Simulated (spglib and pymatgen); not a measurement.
**La(BO₂)₃ in C2/c**

```cif
data_B12La4O24
_chemical_formula_sum 'La4 B12 O24'
_space_group_name_H-M_alt 'C2/c'
_space_group_IT_number 15
_space_group_name_Hall '-C 2yc'
_cell_length_a 9.94080
_cell_length_b 8.18067
_cell_length_c 6.48990
_cell_angle_alpha 90.000
_cell_angle_beta 126.980
_cell_angle_gamma 90.000
loop_
_atom_site_label
_atom_site_type_symbol
_atom_site_symmetry_multiplicity
_atom_site_Wyckoff_symbol
_atom_site_fract_x
_atom_site_fract_y
_atom_site_fract_z
_atom_site_occupancy
La1 La 4 e 0.00000 0.20005 0.75000 1
B1 B 4 e 0.00000 0.22229 0.25000 1
B2 B 8 f 0.27317 0.06912 0.41850 1
O1 O 8 f 0.10282 0.31324 0.48980 1
O2 O 8 f 0.10593 0.11481 0.21547 1
O3 O 8 f 0.29770 0.08460 0.00177 1
```

Question: What layers does a cut along (100) meet, and what is the surface unit cell?

Answer: Surface mesh 6.490 Å × 8.181 Å, angle 90.0°, area 53.09 Å². The stacking repeats (up to a lateral shift) every 3.971 Å. Layers (atoms within 0.1 Å grouped), per mesh:

```tsv
layer	height (Å)	atoms	gap to next (Å)
1	0.00	B2 La2	0.83
2	0.83	O4	0.78
3	1.61	O2	0.19
4	1.80	B2	0.37
5	2.17	B2	0.19
6	2.36	O2	0.78
7	3.14	O4	0.83
```

Coordinates from mp-4658 of the Materials Project (computed, not measured). (spglib and pymatgen; tolerance 0.01 Å.)
